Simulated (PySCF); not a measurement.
Gas-phase reaction: 2 TaOF₃ + 4 FO ⇌ 2 TaF₅ + 3 O₂

Energies from PySCF, thermal terms from the rigid-rotor harmonic-oscillator model, ideal gas at 1 bar. † marks an energy on the PBE0/def2-TZVP geometry and frequencies; other levels use their own. CCSD(T) freezes the core. Open shells (unrestricted): FO (multiplicity 2), O₂ (multiplicity 3); the rest are closed-shell singlets. Spin-orbit splitting is ignored; it lowers the true energy and changes the entropy of FO. Ta: scalar-relativistic def2 core potential, no spin-orbit coupling. TaOF₃: computed as isolated molecules; such fragments, hydroxides, amides, oligomers or adducts are transient or little studied in the gas. CCSD(T) isn't extrapolated to the basis-set limit. Warning, large T1 diagnostic: TaOF₃ (CCSD(T)/def2-SVP†).

CCSD(T)/def2-SVP† gives ΔH°(298 K) = -1407 kJ.

Task: What do ωB97M-V/def2-TZVP†, BLYP/def2-TZVP†, PBE/def2-SVP give?

Result: ωB97M-V/def2-TZVP†: -1380 kJ; BLYP/def2-TZVP†: -1303 kJ; PBE/def2-SVP: -1403 kJ. For scale, ΔH°(298 K) is -1407 kJ at this level, -1380 kJ at ωB97M-V/def2-TZVP†, and runs from -1497 to -1303 kJ over the 18 levels computed.
